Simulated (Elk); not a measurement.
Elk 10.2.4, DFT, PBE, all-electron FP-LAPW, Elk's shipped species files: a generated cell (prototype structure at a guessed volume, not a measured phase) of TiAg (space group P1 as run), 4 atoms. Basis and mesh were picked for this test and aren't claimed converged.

```yaml
cell: 4.45, 4.45, 4.45 Å; 60, 60, 60°
task: ground state
xctype: 20
swidth: 0.004 Hartree
k mesh (ngridk): 4×4×4
maxscl: 100
rgkmax: 7 (default)
empty states an atom (nempty): 4 (default)
epspot (Hartree): 1e-06 (default)
epsengy (Hartree): 0.0001 (default)
k-points after symmetry: 64
largest_matrix_size: 236
valence_states: 47
```

Settings of this run: mixtype = 3, mixsdb = 5, broydpm = [0.05, 0.15], tefvit = false; 4 threads, 1 BLAS thread.

| loop | total energy (Hartree) | RMS change in potential |
|---|---|---|
| 1 | -12299.0654961 | - |
| 2 | -12299.4710111 | 0.6032367931 |
| 3 | -12305.3108971 | 0.5327592392 |
| 4 | -12307.1892619 | 0.5120170545 |
| 5 | -12310.6490847 | 0.4768439953 |
| 6 | -12314.7035362 | 0.4351597434 |
| 7 | -12345.8556592 | 0.1217440359 |
| 8 | -12349.9864905 | 0.8276931236E-01 |
| 9 | -12347.9531828 | 0.5668570529E-01 |
| 10 | -12342.8954713 | 0.1449660873E-01 |
| 11 | -12342.3536831 | 0.7102278281E-02 |
| 12 | -12342.7671078 | 0.3004379467E-02 |
| 13 | -12342.7805115 | 0.2596803512E-02 |
| 14 | -12342.4997877 | 0.5522609401E-03 |
| … | … | … |
| 25 | -12342.4444481 | 0.9834610975E-04 |
| 26 | -12342.4465446 | 0.1004924899E-03 |
| 27 | -12342.4452821 | 0.1000314950E-03 |
| 28 | -12342.4449046 | 0.8502820282E-04 |
| 29 | -12342.4436689 | 0.8441157747E-04 |
| 30 | -12342.4453223 | 0.7700086449E-04 |
| 31 | -12342.4471482 | 0.6882191187E-04 |
| 32 | -12342.4487026 | 0.6060581409E-04 |
| … | … | … |
| 41 | -12342.4499791 | 0.3256718881E-05 |
| 42 | -12342.4500801 | 0.3088422807E-05 |
| 43 | -12342.4501865 | 0.2914884038E-05 |
| 44 | -12342.4502877 | 0.2443231660E-05 |
| 45 | -12342.4502587 | 0.1893900625E-05 |
| 46 | -12342.4501259 | 0.9904321149E-06 |
| 47 | -12342.4501079 | 0.8284653671E-06 |
| 48 | -12342.4501063 | - |

It converged after 48 self-consistent loops.

The cycle is slow. Which setting should be changed?

This is not unique; one that fits is broydpm = [0.4, 0.15] (default) (21 self-consistent loops) or broydpm = [0.7, 0.15] (21 self-consistent loops) or broydpm = [0.4, 0.01] (21 self-consistent loops) or broydpm = [0.4, 0.5] (21 self-consistent loops) or broydpm = [0.2, 0.15] (22 self-consistent loops), all else kept. The other changes of this size gave: broydpm = [0.1, 0.15] (25). The first change moves the result by: energy 0.029 meV/atom. Counts are of single runs.
